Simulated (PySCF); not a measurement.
C₂H₃O₃, charge +1, singlet, at a GFN2-xTB geometry of the parent state (a state made from the parent by changing its charge); PySCF with PBE/cc-pVDZ.

PySCF was given this input:
```python
from pyscf import gto, scf, dft

mol = gto.Mole()
mol.atom = '''
    C    -1.76589659   -0.11200047   -0.02743657
    O    -0.53735807   -0.74233537   -0.16976307
    C     0.66761693    0.10054869    0.02363803
    O     1.68793855   -0.54610880   -0.12263381
    O     0.45977678    1.27447752    0.29095665
    H    -1.60536946    0.94715191    0.21412266
    H    -2.34484808   -0.58188131    0.78119396
    H    -2.34296257   -0.18482680   -0.96100357
'''
mol.basis = 'cc-pvdz'
mol.charge = 1
mol.verbose = 3
mol.build()

mf = dft.RKS(mol)
mf.xc = 'pbe'
mf.kernel()
mf.analyze()
```

What the program printed (banner, timings and long lists left out):

```
SCF not converged.
SCF energy = -302.548689568122
**** MO energy ****
MO #1   energy= -19.1233880582461  occ= 2
MO #2   energy= -19.1203267502431  occ= 2
MO #3   energy= -19.1116528494393  occ= 2
MO #4   energy= -10.3696515246961  occ= 2
MO #5   energy= -10.2262084677291  occ= 2
MO #6   energy= -1.34994086719486  occ= 2
MO #7   energy= -1.25824483461113  occ= 2
MO #8   energy= -1.24616832257088  occ= 2
MO #9   energy= -0.924703386201143 occ= 2
MO #10  energy= -0.794136616521161 occ= 2
MO #11  energy= -0.749346265455601 occ= 2
MO #12  energy= -0.727581610448249 occ= 2
MO #13  energy= -0.716574340809233 occ= 2
MO #14  energy= -0.677546609151444 occ= 2
MO #15  energy= -0.669149448762819 occ= 2
MO #16  energy= -0.604124573849176 occ= 2
MO #17  energy= -0.567176822558236 occ= 2
MO #18  energy= -0.56135749245103  occ= 2
MO #19  energy= -0.556318959992439 occ= 2
MO #20  energy= -0.541532042164047 occ= 0
MO #21  energy= -0.280635569580521 occ= 0
MO #22  energy= -0.197582084469609 occ= 0
MO #23  energy= -0.150129799272923 occ= 0
MO #24  energy= -0.126706649820574 occ= 0
MO #25  energy= -0.107530275493616 occ= 0
MO #26  energy= -0.0840888548562897 occ= 0
MO #27  energy= -0.0240472762926793 occ= 0
 ** Mulliken atomic charges  **
charge of    0C =      0.04700
charge of    1O =      0.66130
charge of    2C =      0.58668
charge of    3O =     -0.53476
charge of    4O =     -0.58894
charge of    5H =      0.16037
charge of    6H =      0.30029
charge of    7H =      0.36806

WARN: System has nonzero charge 1; the dipole moment is origin-dependent.
Location of origin: [0. 0. 0.]

Dipole moment(X, Y, Z, Debye): -14.65802, -4.61868, -1.55379
```

Convergence was not reached.
